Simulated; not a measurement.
The crystal is ZrSe2 (1T monolayer).

The cell holds 3 atoms: 1 Zr and 2 Se. Its edges and angles: a = 3.764 Å, b = 3.764 Å, c = 29.600 Å, α = 90.0°, β = 90.0°, γ = 120.0°. Vacuum lies along c.

```
Zr Se
1.0
     3.76366    0.00000    0.00000
    -1.88183    3.25942    0.00000
     0.00000    0.00000   29.60000
Zr Se
1 2
Direct
  0.00000 0.00000 0.50000
  0.33333 0.66667 0.55365
  0.66667 0.33333 0.44635
```

The structure was relaxed with PBE-D3(BJ). In the band run's own cell and settings the largest force is 0.08 eV/Å. The runs that relaxed it are not among those shown.

Gaps computed with an electronic-structure code without a self-energy: PBE 0.40 eV and PBE+SOC 0.24 eV.

Q: What gap should G0W0 on PBE give (6×6×1 mesh, 535 empty bands, screening to 75 eV, PAW set soft_1 files)?

About 1.20 eV: on its mesh the run moves the gap from 0.40 eV by +0.80 eV. Spin-orbit coupling is not in that value; its −0.16 eV at the PBE level would bring it to about 1.05 eV. Bands and cutoff are finite, so the gap is not at the basis limit. The miss can reach some tenths of an eV and take either sign; the mesh is an error of its own. The mesh in the plane is coarse for a sheet; gap and any exciton binding can still move on denser ones. The many-body steps are scalar-relativistic: spin-orbit coupling is not in them.

Wall times in the study that this comes from, which may hold more runs than are used here (ZrSe2, 3 atoms, k-mesh 6×6×1, cutoff 420 eV), all on 4 threads of Arm Neoverse V1, shared host:

| run | level | empty bands | screening cutoff | frequencies | wall time |
| --- | --- | --- | --- | --- | --- |
| SCF and bands | PBE | – | – | – | 3.3 s |
| G0W0 | PBE | 535 | 75 eV | contour deformation | 4.2 min |
| SCF and bands | PBE, spin-orbit | – | – | – | 13 s |

[Paths, hosts, dates, memory and timing lines, banners, echoed tables and standing remarks are left out of the program output.]

[Logs are printed without paths, hosts, clocks, repeated set-up lines and the standing remarks that a program may print on its own settings, such as how far it seeks lower states.]

[Runs of the session that timed out or met a known fault of the program may be left out.]

[Cells called generated may have been cut or substituted from an entry of the Crystallography Open Database or the Materials Project.]

[Hosts, paths, dates, database ids (printed as entryN), source tags and the programs' standing remarks are cut or masked in the printed files.]
